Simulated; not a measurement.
System: AlF, charge 0, singlet. AlF (SMILES [F][Al]).
B3LYP-D3(BJ)/def2-TZVP minimum from the program:
```xyz
2

Al     0.0000     0.0000    -0.6838
F      0.0000     0.0000     0.9878
```
Charge 0, spin multiplicity 1.

Total energies in hartree. UHF or UKS for unpaired electrons; spin-orbit terms are left out. Correlated methods leave the cores frozen. No relativity. For partners of very few electrons the exact lower level stands in for a higher one.

```csv
species,HF/cc-pV(T+d)Z,CCSD(T)/cc-pV(T+d)Z,HF/cc-pV(Q+d)Z,CCSD(T)/cc-pV(Q+d)Z,CCSDT(Q)/cc-pV(Q+d)Z
1: AlF (SMILES [F][Al]),-341.47237,-341.80151,-341.48490,-341.84108,-341.84159
2: Al (doublet),-241.87908,-241.93131,-241.88044,-241.93374,-241.93420
3: F (doublet),-99.40552,-99.62036,-99.41377,-99.65026,-99.65054
```

### Question
Work out the atomisation energy (electronic, to ground-state atoms) in kcal/mol: take Hartree-Fock from cc-pV(Q+d)Z, extrapolate the CCSD(T) correlation energy as X^-3 (X = 3, 4), and add CCSDT(Q) - CCSD(T) in cc-pV(Q+d)Z. 1 hartree = 627.51 kcal/mol.

### Answer

Species 1: correlation (64·(-0.35618) - 27·(-0.32914))/37 = -0.37591; step -0.00051; E1 = -341.48490 + (-0.37591) + (-0.00051) = -341.86132
Species 2: correlation (64·(-0.05330) - 27·(-0.05223))/37 = -0.05408; step -0.00046; E2 = -241.88044 + (-0.05408) + (-0.00046) = -241.93498
Species 3: correlation (64·(-0.23649) - 27·(-0.21484))/37 = -0.25229; step -0.00028; E3 = -99.41377 + (-0.25229) + (-0.00028) = -99.66634
-1·E1 +1·E2 +1·E3 = 0.26000 hartree = 163.2 kcal/mol.
